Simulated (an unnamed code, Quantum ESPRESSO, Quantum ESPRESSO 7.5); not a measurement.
# Nb(100) under a row of overlayers

Which overlayers raise and which lower the work function of Nb(100), and does electronegativity predict it?

Method: plane-wave DFT, LDA, GBRV ultrasoft pseudopotentials (geometry by the unnamed code with PAW datasets; geometry under PBE), in Quantum ESPRESSO 7.5.

Experimental background.

“Anisotropic work function of elemental crystals” (2019, arxiv:1902.07811) quotes from earlier work for Nb (clean (100) face): work function (clean (100) face) 3.97 eV.

### Step 1. Set-up

The cell holds 5 atoms: 5 Nb. Cell: a = 3.300 Å, b = 3.300 Å, c = 22.600 Å, α = 90.0°, β = 90.0°, γ = 90.0°. It derives from Nb. Vacuum lies along c.

This is the clean slab. Each overlayer is one atom a surface cell, set on the hollow site and held there by symmetry.

### Step 2. Geometry from the unnamed code, clean face

The geometry comes first, from a plane-wave PAW code, so that the later runs on this slab share one structure.

Input file input.yaml:

```yaml
crystal:
  lattice:
    - [3.3, 0.0, 0.0]
    - [0.0, 3.3, 0.0]
    - [0.0, 0.0, 22.6]
  atoms:
    - { symbol: Nb, position: [0.0, 0.0, 0.3539823009] }
    - { symbol: Nb, position: [0.5, 0.5, 0.4269911504] }
    - { symbol: Nb, position: [0.0, 0.0, 0.5] }
    - { symbol: Nb, position: [0.5, 0.5, 0.5730088496] }
    - { symbol: Nb, position: [0.0, 0.0, 0.6460176991] }
kpoints:
  mp_grid: { grid: [8, 8, 1] }
hamiltonian:
  xc: pbe
scf:
  occupations: { method: fermi_dirac, width: 0.1 }
  convergence: { dr2_threshold: 1.0e-08 }
efield:
  axis: 3
  dipole_correction: true
  ramp_position: 0.97
  ramp_width: 0.04
relax:
  f_tol: 0.01
  constraints: [{ sites: [0, 1, 2] }]
output:
  write_potential: true
  write_density: true
  volumetric_format: npy
```

Started as:

```bash
$ dft run input.yaml --threads 4 --pin off --max-ram 8192MiB --backend cpu --events-out ev --progress --plain --runs-dir out
```

Numbers of over 12 decimals in the logs are rounded to 6 here.

The program printed:

```text
Engine: dft, aarch64-unknown-linux-gnu
Pseudopotentials: kind: paw
Pseudopotential: Nb, paw, valence charge 13, recommended cutoff 420 eV (normal), Nb.paw
Functional definition: PBE
  parameter kappa = 0.804
  parameter beta = 0.066725
  exchange = pbe_x(kappa = kappa, mu = beta*pi^2/3)
  correlation = pbe_c(beta = beta)
Crystal: 5 atoms, lattice volume = 246.114 Å³
Basis set: ecut = 420 eV, 4867 PW (Γ), exchange–correlation on 48×48×320 points (8 copies of the dense FFT grid, shifted against one another)
Bands: 39, of which v1, the nominal top of the filled ones, is band 33 counted from 1 (32 counted from 0)
Symmetry: 8 space group operations
k-points: 15 of 64
Non-local potential: Nb, projectors of the file, l = 0: 3, l = 1: 2, l = 2: 2, l = 3: 1
PAW form: soft (Blöchl's): semilocal exchange-correlation on the pseudo side does not see the compensation charge
PAW one-centre angular grid: Nb, 590 points (default); XC on 64 Gauss nodes
Initial density: superposition of atomic densities (neutral atoms: chi_scale 0, normalization atom), corrected by the library's trained network
Initial wavefunctions: pseudopotential atomic-orbital guess
Functional: x = pbe(κ = 0.804, μ = 0.219515), c = pbe(β = 0.066725)
SCF iter   1: F=—  HF=-22758.154823 eV  |F-HF|=—  |Δ(HF+E_count)|=         —  Δρ=8.65e-3  dr2=2.54e0  ethr=1.77e-3  p=-0.001 e·Å  D=-5.19e-4 V/Å  ΔV_dip=0.01 eV  dr2_dipole=3.21e-4  V_vac-E_F(+/−)=3.98/3.97 eV  ⟨swp⟩=8.1  Hψ=2746  notcnv=0
efield: sawtooth ramp at fractional position 0.9700 (set: `efield.ramp_position`, or a place that a band, a saddle search or an elastic batch's reference lends), width 0.0400; the density the first Hamiltonian is built on has a dipole p = -0.001 e·Å; the dipole correction subtracts the counter field D = -5.19e-4 V/Å, which shifts the + side's vacuum level by +0.01 eV against the − side's; the planar-averaged density in the ramp window peaks in size at 4.7e-5 e/Å³
preconditioner: auto → LDOS  [metal: Δε(μ)=0.047 eV  Ē_g=2.892 eV  σ=0.100 eV  W_gap=0.12  n_scr=42 (ndim 8)  ℏωp=11.8 eV  f_vac=0.534  D(μ)=6.48/eV (n_scr^D=42)  β→1.0]
SCF iter   2: F=—  HF=-22758.093486 eV  |F-HF|=—  |Δ(HF+E_count)|=   6.13e-2  Δρ=5.58e-3  dr2=9.22e-1  ethr=1.77e-3  p=0.000 e·Å  D=2.37e-4 V/Å  ΔV_dip=-0.01 eV  dr2_dipole=1.56e-4  V_vac-E_F(+/−)=3.61/3.62 eV  ⟨swp⟩=2.7  Hψ=806  notcnv=0
SCF iter   3: F=—  HF=-22758.063862 eV  |F-HF|=—  |Δ(HF+E_count)|=   2.96e-2  Δρ=7.45e-4  dr2=3.24e-3  ethr=1.42e-3  p=0.000 e·Å  D=6.71e-6 V/Å  ΔV_dip=-0.00 eV  dr2_dipole=1.23e-6  V_vac-E_F(+/−)=3.72/3.72 eV  ⟨swp⟩=1.8  Hψ=643  notcnv=0
SCF iter   4: F=—  HF=-22758.065694 eV  |F-HF|=—  |Δ(HF+E_count)|=   1.83e-3  Δρ=4.03e-4  dr2=1.08e-3  ethr=4.98e-6  p=0.000 e·Å  D=1.38e-5 V/Å  ΔV_dip=-0.00 eV  dr2_dipole=1.05e-7  V_vac-E_F(+/−)=3.71/3.71 eV  ⟨swp⟩=2.6  Hψ=847  notcnv=0
SCF iter   5: F=—  HF=-22758.065640 eV  |F-HF|=—  |Δ(HF+E_count)|=   5.36e-5  Δρ=1.05e-4  dr2=5.15e-5  ethr=1.66e-6  p=0.000 e·Å  D=5.69e-6 V/Å  ΔV_dip=-0.00 eV  dr2_dipole=5.58e-9  V_vac-E_F(+/−)=3.71/3.71 eV  ⟨swp⟩=2.0  Hψ=757  notcnv=0
SCF iter   6: F=—  HF=-22758.065643 eV  |F-HF|=—  |Δ(HF+E_count)|=   2.86e-6  Δρ=3.11e-5  dr2=2.81e-5  ethr=7.92e-8  p=0.000 e·Å  D=3.46e-6 V/Å  ΔV_dip=-0.00 eV  dr2_dipole=4.90e-9  V_vac-E_F(+/−)=3.71/3.71 eV  ⟨swp⟩=2.7  Hψ=819  notcnv=0
SCF iter   7: F=—  HF=-22758.065639 eV  |F-HF|=—  |Δ(HF+E_count)|=   3.54e-6  Δρ=1.52e-5  dr2=1.40e-6  ethr=4.33e-8  p=0.000 e·Å  D=2.23e-6 V/Å  ΔV_dip=-0.00 eV  dr2_dipole=3.40e-10  V_vac-E_F(+/−)=3.72/3.72 eV  ⟨swp⟩=1.8  Hψ=641  notcnv=0
SCF iter   8: F=—  HF=-22758.065720 eV  |F-HF|=—  |Δ(HF+E_count)|=   8.07e-5  Δρ=6.11e-6  dr2=5.05e-7  ethr=2.15e-9  p=0.000 e·Å  D=2.51e-6 V/Å  ΔV_dip=-0.00 eV  dr2_dipole=5.66e-11  V_vac-E_F(+/−)=3.72/3.72 eV  ⟨swp⟩=2.1  Hψ=1007  notcnv=0
SCF iter   9: F=—  HF=-22758.065720 eV  |F-HF|=—  |Δ(HF+E_count)|=   2.54e-8  Δρ=2.76e-6  dr2=4.26e-8  ethr=7.77e-10  p=0.000 e·Å  D=2.47e-6 V/Å  ΔV_dip=-0.00 eV  dr2_dipole=1.09e-12  V_vac-E_F(+/−)=3.72/3.72 eV  ⟨swp⟩=2.1  Hψ=862  notcnv=0
SCF iter  10: F=-22758.065720 eV  HF=-22758.065720 eV  |F-HF|=1.46e-10  |Δ(HF+E_count)|=   4.29e-9  Δρ=6.83e-7  dr2=1.79e-9  ethr=1.54e-11  p=0.000 e·Å  D=2.48e-6 V/Å  ΔV_dip=-0.00 eV  dr2_dipole=5.53e-13  V_vac-E_F(+/−)=3.72/3.72 eV  ⟨swp⟩=9.9  Hψ=4178  notcnv=0
SCF 1 converged in 10 iterations: F = -22758.065720 eV  dr2 = 1.79e-9
  greatest PAW one-centre occupation: 0.998 electrons in one spin orbital (limit 2), on the Nb atom at site 3 (counted from 0), in its partial waves of l = 0
relax step   1: F+E_penalty+E_count = -22758.06572011 eV  Δ(F+E_penalty+E_count) = +0.000e0 eV  max|allowed force component| = 1.211e0 eV/Å  Δτ_max = 0.0000 Å  (10 SCF iters, accepted)
Initial density: handed on by an earlier stage of this run
Initial wavefunctions: those handed on with the density
SCF iter   1: F=—  HF=-22758.299857 eV  |F-HF|=—  |Δ(HF+E_count)|=         —  Δρ=1.50e-2  dr2=3.63e0  ethr=3.10e-3  p=0.000 e·Å  D=2.58e-6 V/Å  ΔV_dip=-0.00 eV  dr2_dipole=8.46e-1  V_vac-E_F(+/−)=3.80/3.80 eV  ⟨swp⟩=6.1  Hψ=1575  notcnv=0
efield: sawtooth ramp at fractional position 0.9700 (set: `efield.ramp_position`, or a place that a band, a saddle search or an elastic batch's reference lends), width 0.0400; the density the first Hamiltonian is built on has a dipole p = 0.000 e·Å; the dipole correction subtracts the counter field D = 2.58e-6 V/Å, which shifts the + side's vacuum level by -0.00 eV against the − side's; the planar-averaged density in the ramp window peaks in size at 1.1e-6 e/Å³
preconditioner: auto → LDOS  [metal: Δε(μ)=0.058 eV  Ē_g=2.937 eV  σ=0.100 eV  W_gap=0.14  n_scr=42 (ndim 8)  ℏωp=11.8 eV  f_vac=0.540  D(μ)=5.64/eV (n_scr^D=34)  β→1.0]
SCF iter   2: F=—  HF=-22758.160771 eV  |F-HF|=—  |Δ(HF+E_count)|=   1.39e-1  Δρ=6.83e-3  dr2=3.47e-1  ethr=3.10e-3  p=0.006 e·Å  D=4.05e-3 V/Å  ΔV_dip=-0.09 eV  dr2_dipole=1.82e-6  V_vac-E_F(+/−)=3.66/3.75 eV  ⟨swp⟩=2.3  Hψ=878  notcnv=0
SCF iter   3: F=—  HF=-22758.132638 eV  |F-HF|=—  |Δ(HF+E_count)|=   2.81e-2  Δρ=2.18e-3  dr2=5.73e-2  ethr=5.34e-4  p=0.007 e·Å  D=5.48e-3 V/Å  ΔV_dip=-0.12 eV  dr2_dipole=5.93e-3  V_vac-E_F(+/−)=3.62/3.74 eV  ⟨swp⟩=2.1  Hψ=872  notcnv=0
SCF iter   4: F=—  HF=-22758.128864 eV  |F-HF|=—  |Δ(HF+E_count)|=   3.77e-3  Δρ=4.43e-4  dr2=1.29e-3  ethr=8.81e-5  p=0.009 e·Å  D=6.30e-3 V/Å  ΔV_dip=-0.14 eV  dr2_dipole=2.04e-5  V_vac-E_F(+/−)=3.59/3.73 eV  ⟨swp⟩=2.1  Hψ=765  notcnv=0
[...]
SCF iter   5: F=—  HF=-22758.197610 eV  |F-HF|=—  |Δ(HF+E_count)|=   1.04e-4  Δρ=7.82e-5  dr2=4.28e-5  ethr=6.54e-7  p=0.010 e·Å  D=7.15e-3 V/Å  ΔV_dip=-0.16 eV  dr2_dipole=7.23e-6  V_vac-E_F(+/−)=3.57/3.73 eV  ⟨swp⟩=2.4  Hψ=855  notcnv=0
SCF iter   6: F=—  HF=-22758.197595 eV  |F-HF|=—  |Δ(HF+E_count)|=   1.51e-5  Δρ=3.56e-5  dr2=1.40e-5  ethr=6.58e-8  p=0.009 e·Å  D=6.57e-3 V/Å  ΔV_dip=-0.15 eV  dr2_dipole=3.26e-6  V_vac-E_F(+/−)=3.58/3.73 eV  ⟨swp⟩=2.7  Hψ=1028  notcnv=0
SCF iter   7: F=—  HF=-22758.197593 eV  |F-HF|=—  |Δ(HF+E_count)|=   2.02e-6  Δρ=9.66e-6  dr2=1.08e-6  ethr=2.15e-8  p=0.009 e·Å  D=6.31e-3 V/Å  ΔV_dip=-0.14 eV  dr2_dipole=1.06e-7  V_vac-E_F(+/−)=3.59/3.73 eV  ⟨swp⟩=2.0  Hψ=740  notcnv=0
SCF iter   8: F=—  HF=-22758.197674 eV  |F-HF|=—  |Δ(HF+E_count)|=   8.13e-5  Δρ=3.88e-6  dr2=7.42e-8  ethr=1.66e-9  p=0.008 e·Å  D=6.24e-3 V/Å  ΔV_dip=-0.14 eV  dr2_dipole=1.15e-8  V_vac-E_F(+/−)=3.59/3.73 eV  ⟨swp⟩=2.3  Hψ=833  notcnv=0
SCF iter   9: F=-22758.197674 eV  HF=-22758.197674 eV  |F-HF|=4.28e-9  |Δ(HF+E_count)|=   4.35e-8  Δρ=9.94e-7  dr2=8.20e-9  ethr=1.54e-11  p=0.008 e·Å  D=6.22e-3 V/Å  ΔV_dip=-0.14 eV  dr2_dipole=2.80e-10  V_vac-E_F(+/−)=3.59/3.73 eV  ⟨swp⟩=10.3  Hψ=4285  notcnv=0
SCF 3 converged in 9 iterations: F = -22758.197674 eV  dr2 = 8.20e-9
relax step   3: F+E_penalty+E_count = -22758.19767438 eV  Δ(F+E_penalty+E_count) = -6.901e-2 eV  max|allowed force component| = 2.004e-1 eV/Å  Δτ_max = 0.1236 Å  (9 SCF iters, accepted)
[...]
relax step   4: F+E_penalty+E_count = -22758.19945016 eV  Δ(F+E_penalty+E_count) = -1.776e-3 eV  max|allowed force component| = 9.378e-2 eV/Å  Δτ_max = 0.0445 Å  (9 SCF iters, accepted)
SCF iter   1: F=—  HF=-22758.202117 eV  |F-HF|=—  |Δ(HF+E_count)|=         —  Δρ=1.62e-3  dr2=3.69e-2  ethr=9.08e-4  p=0.009 e·Å  D=6.25e-3 V/Å  ΔV_dip=-0.14 eV  dr2_dipole=4.49e-3  V_vac-E_F(+/−)=3.59/3.73 eV  ⟨swp⟩=1.9  Hψ=873  notcnv=0
efield: sawtooth ramp at fractional position 0.9700 (set: `efield.ramp_position`, or a place that a band, a saddle search or an elastic batch's reference lends), width 0.0400; the density the first Hamiltonian is built on has a dipole p = 0.009 e·Å; the dipole correction subtracts the counter field D = 6.25e-3 V/Å, which shifts the + side's vacuum level by -0.14 eV against the − side's; the planar-averaged density in the ramp window peaks in size at 9.9e-7 e/Å³
preconditioner: auto → LDOS  [metal: Δε(μ)=0.032 eV  Ē_g=2.900 eV  σ=0.100 eV  W_gap=0.08  n_scr=42 (ndim 8)  ℏωp=11.8 eV  f_vac=0.541  D(μ)=5.68/eV (n_scr^D=34)  β→1.0]
SCF iter   2: F=—  HF=-22758.200986 eV  |F-HF|=—  |Δ(HF+E_count)|=   1.13e-3  Δρ=7.66e-4  dr2=1.14e-2  ethr=5.68e-5  p=0.010 e·Å  D=7.43e-3 V/Å  ΔV_dip=-0.17 eV  dr2_dipole=1.20e-3  V_vac-E_F(+/−)=3.56/3.73 eV  ⟨swp⟩=1.1  Hψ=706  notcnv=0
SCF iter   3: F=—  HF=-22758.200587 eV  |F-HF|=—  |Δ(HF+E_count)|=   3.99e-4  Δρ=1.85e-4  dr2=5.13e-4  ethr=1.76e-5  p=0.009 e·Å  D=6.60e-3 V/Å  ΔV_dip=-0.15 eV  dr2_dipole=6.17e-5  V_vac-E_F(+/−)=3.58/3.73 eV  ⟨swp⟩=2.0  Hψ=657  notcnv=0
SCF iter   4: F=—  HF=-22758.200548 eV  |F-HF|=—  |Δ(HF+E_count)|=   3.99e-5  Δρ=4.31e-5  dr2=1.71e-5  ethr=7.89e-7  p=0.009 e·Å  D=6.56e-3 V/Å  ΔV_dip=-0.15 eV  dr2_dipole=4.57e-6  V_vac-E_F(+/−)=3.58/3.73 eV  ⟨swp⟩=2.3  Hψ=800  notcnv=0
SCF iter   5: F=—  HF=-22758.200538 eV  |F-HF|=—  |Δ(HF+E_count)|=   9.91e-6  Δρ=9.63e-6  dr2=6.95e-7  ethr=2.63e-8  p=0.009 e·Å  D=6.49e-3 V/Å  ΔV_dip=-0.15 eV  dr2_dipole=1.08e-7  V_vac-E_F(+/−)=3.58/3.73 eV  ⟨swp⟩=2.7  Hψ=849  notcnv=0
SCF iter   6: F=—  HF=-22758.200614 eV  |F-HF|=—  |Δ(HF+E_count)|=   7.61e-5  Δρ=4.60e-6  dr2=3.03e-7  ethr=1.07e-9  p=0.009 e·Å  D=6.43e-3 V/Å  ΔV_dip=-0.15 eV  dr2_dipole=1.51e-7  V_vac-E_F(+/−)=3.58/3.73 eV  ⟨swp⟩=2.6  Hψ=999  notcnv=0
SCF iter   7: F=—  HF=-22758.200614 eV  |F-HF|=—  |Δ(HF+E_count)|=   4.79e-9  Δρ=1.53e-6  dr2=3.56e-8  ethr=4.67e-10  p=0.009 e·Å  D=6.41e-3 V/Å  ΔV_dip=-0.14 eV  dr2_dipole=1.66e-9  V_vac-E_F(+/−)=3.58/3.73 eV  ⟨swp⟩=2.0  Hψ=669  notcnv=0
SCF iter   8: F=-22758.200614 eV  HF=-22758.200614 eV  |F-HF|=6.11e-10  |Δ(HF+E_count)|=   2.50e-9  Δρ=4.12e-7  dr2=1.28e-9  ethr=1.54e-11  p=0.009 e·Å  D=6.40e-3 V/Å  ΔV_dip=-0.14 eV  dr2_dipole=4.74e-11  V_vac-E_F(+/−)=3.58/3.73 eV  ⟨swp⟩=9.5  Hψ=4058  notcnv=0
SCF 5 converged in 8 iterations: F = -22758.200614 eV  dr2 = 1.28e-9
relax step   5: F+E_penalty+E_count = -22758.20061379 eV  Δ(F+E_penalty+E_count) = -1.164e-3 eV  max|allowed force component| = 5.883e-3 eV/Å  Δτ_max = 0.0212 Å  (8 SCF iters, accepted)
NSCF: frozen V_eff on 15 k-points
the band table was solved once a step of the walk had ended and its energy, with any forces and stress, was formed, with the checks that follow a solve (2550 applications of the Hamiltonian). They found nothing against the state; the energy, forces and stress were not computed again (output.eigenvalues in the input reference)
WARN: The output density's exchange-correlation potential varies sharply where the density is thin. Do not read a vacuum level from v_tot or v_xc, or from such a field of the output density. On a cell that repeats whose density bears no net charge and no dipole along the vacuum's axis use v_es (v_loc + v_h of the components); under efield.dipole_correction with no amplitude use v_es + v_field, which holds any externa [...]
SCF converged after 8 iterations
Free energy (F): -22758.200614 eV
Harris-Foulkes:  -22758.200614 eV  (|F-HF|=6.11e-10)
Internal energy: -22758.000586 eV  (E = F + TS)
E sigma→0 (E₀):  -22758.100600 eV
Entropy (-TS):   -0.200028 eV (-40.006 meV/atom)
Fermi energy:    4.399185 eV
Dipole field:    D = 0.006406 V/Å  (p = 0.008713 e·Å, saw-weighted, corrected)
Work function:   Φ+ = 3.5849 eV   Φ− = 3.7297 eV
Levels:          The Fermi level and band energies are counted from a zero that moves with the ramp; work functions are not
--- Per-component energies (eV) ---
  E_band       = -1222.195915
  E_kinetic    = 1967.297500
  E_local      = -58244.499048  (includes V_loc(G=0)·N_el)
  E_nonlocal   = 602.137015
  E_hartree    = 28025.307789
  E_xc         = -873.315356
  E_vxc        = -1058.765068  (∫ρ·V_xc dr)
  E_paw        = -15367.537157  (= ΣΔE_a)
  E_vpaw       = -538.903690  (= ΣTr[D̂ρ^β])
  E_aug_tail   = 0.000034  (compensation charges beyond the density's cutoff)
  E_efield     = 0.000028  (sawtooth field / dipole correction)
  E_vefield    = -0.083983  (∫n·V_field dr)
  E_ewald      = 21132.608610
  E_smearing   = -0.200028  (= −TS)
  E_closure    = -0.000000  (closes the sum)
  Σ components = -22758.200614   (vs F -22758.200614, Δ=0.00e0)
--- Forces (eV/Å), atoms counted from 1 ---
  atom   1  Nb    -0.00000000     0.00000000     1.29594078
  atom   2  Nb     0.00000000     0.00000000    -1.27452770
  atom   3  Nb     0.00000000     0.00000000    -0.02049672
  atom   4  Nb    -0.00000000     0.00000000     0.00496522
  atom   5  Nb     0.00000000     0.00000000    -0.00588307
  max |Σ_I F_I| component: 1.49e-6 eV/Å
--- Band table (eV; the first three rows and the last of 15) ---
  k-point 0: bands = [... 29 lower, 4.5799, 4.5867, 4.5867, 4.6404, 4.7917, 4.7917, 5.2244, 5.2802, ... 2 higher]
  k-point 1: bands = [... 29 lower, 4.0944, 4.2454, 4.4170, 4.5921, 4.7541, 4.8959, 5.0338, 5.3195, ... 2 higher]
  k-point 2: bands = [... 29 lower, 3.6557, 3.7914, 4.2190, 4.2474, 4.5602, 4.7379, 5.6242, 5.8337, ... 2 higher]
  k-point 14: bands = [... 29 lower, 3.4013, 3.4013, 4.5744, 4.5744, 6.6122, 6.6155, 6.6155, 6.6693, ... 2 higher]
--- Relaxed structure (5 steps of the walk, 5 accepted, 0 SCFs on fresh bases) ---
  F+E_penalty+E_count = -22758.20061379 eV   max|allowed force component| = 5.883e-3 eV/Å
  atoms:
    - { symbol: Nb, position: [0.0, 0.0, 0.3539823009] }
    - { symbol: Nb, position: [0.5, 0.5, 0.4269911504] }
    - { symbol: Nb, position: [0.0, 0.0, 0.5] }
    - { symbol: Nb, position: [0.5, 0.5, 0.574989] }
    - { symbol: Nb, position: [0, 0.0, 0.638688] }
```

Run time: 14 s. Hardware: 4 threads of Arm Neoverse V2, shared host; peak memory 0.56 GiB.

Step by step:

| step | energy less that of the first step (eV) | largest force component (eV/Å) |
| --- | --- | --- |
| 1 | 0.0000 | 1.2108 |
| 2 | -0.0629 | 1.2553 |
| 3 | -0.1320 | 0.2004 |
| 4 | -0.1337 | 0.0938 |
| 5 | -0.1349 | 0.0059 |

The atoms that moved most (Å):

| atom | dx | dy | dz | length |
| --- | --- | --- | --- | --- |
| Nb5 | 0.000 | 0.000 | -0.166 | 0.166 |
| Nb4 | 0.000 | 0.000 | 0.045 | 0.045 |

Final coordinates:

```xyz
5
Lattice="3.3000 0.0000 0.0000 0.0000 3.3000 0.0000 0.0000 0.0000 22.6000" Properties=species:S:1:pos:R:3
Nb    0.0000    0.0000    8.0000
Nb    1.6500    1.6500    9.6500
Nb    0.0000    0.0000   11.3000
Nb    1.6500    1.6500   12.9947
Nb    0.0000    0.0000   14.4343
```

The relaxation lowers the energy by 27 meV an atom. Held were the atoms numbered 1, 2 and 3; the forces quoted are those on the free ones.

Numbers from this step:

| Property | Result |
| --- | --- |
| free energy | -22758.2006 eV |
| energy at zero smearing | -22758.1006 eV |
| smearing term TS | 0.2000 eV |
| Fermi energy | 4.399 eV |
| symmetry operations | 8 |
| work function of the upper face | 3.585 eV |
| work function of the lower face | 3.730 eV |
| dipole along the normal | 0.008713 e·Å |

(Continued in part 2 of 7.)

[Logs are printed without paths, hosts, clocks, repeated set-up lines and the standing remarks that a program may print on its own settings, such as how far it seeks lower states.]

[Hosts, paths, dates, database ids (printed as entryN), source tags and the programs' standing remarks are cut or masked in the printed files.]

[Maps of the electrostatic potential energy from the unnamed code leave out the sawtooth potential of an applied field or a dipole correction, so their vacuum need not be flat; planar profiles and work functions include it.]
